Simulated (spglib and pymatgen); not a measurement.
Sc7CoBr12: a form to analyse

```
CELL_PARAMETERS angstrom
      6.95407     4.01493     3.22477
     -6.95407     4.01493     3.22477
      0.00000    -8.02987     3.22477
ATOMIC_POSITIONS crystal
  Sc 0.29905 0.09540 0.02303
  Sc 0.70095 0.90460 0.97697
  Sc 0.02303 0.29905 0.09540
  Sc 0.97697 0.70095 0.90460
  Sc 0.09540 0.02303 0.29905
  Sc 0.90460 0.97697 0.70095
  Sc 0.50000 0.50000 0.50000
  Co 0.00000 0.00000 0.00000
  Br 0.22340 0.07117 0.67899
  Br 0.77660 0.92883 0.32101
  Br 0.67899 0.22340 0.07117
  Br 0.32101 0.77660 0.92883
  Br 0.07117 0.67899 0.22340
  Br 0.92883 0.32101 0.77660
  Br 0.38663 0.46136 0.16391
  Br 0.61337 0.53864 0.83609
  Br 0.16391 0.38663 0.46136
  Br 0.83609 0.61337 0.53864
  Br 0.46136 0.16391 0.38663
  Br 0.53864 0.83609 0.61337
```

Question: Write the same structure as an XYZ file.

Answer: 
```xyz
20
Lattice="6.9541 4.0149 3.2248 -6.9541 4.0149 3.2248 0.0000 -8.0299 3.2248" Properties=species:S:1:pos:R:3 pbc="T T T"
Sc     1.4162     1.3988     1.3463
Sc    -1.4162    -1.3988     8.3280
Sc    -1.9195     0.5271     1.3463
Sc     1.9195    -0.5271     8.3280
Sc     0.5033    -1.9258     1.3463
Sc    -0.5033     1.9258     8.3280
Sc     0.0000     0.0000     4.8372
Co     6.9541     4.0149     3.2248
Br     1.0586    -4.2695     3.1395
Br    -1.0586     4.2695     6.5348
Br     3.1682     3.0516     3.1395
Br    -3.1682    -3.0516     6.5348
Br    -4.2268     1.2180     3.1395
Br     4.2268    -1.2180     6.5348
Br    -0.5197     2.0884     3.2631
Br     0.5197    -2.0884     6.4112
Br    -1.5488    -1.4943     3.2631
Br     1.5488     1.4943     6.4112
Br     2.0685    -0.5942     3.2631
Br    -2.0685     0.5942     6.4112
```

Coordinates from mp-1189869 of the Materials Project (computed, not measured). By spglib and pymatgen, symprec 0.01 Å.
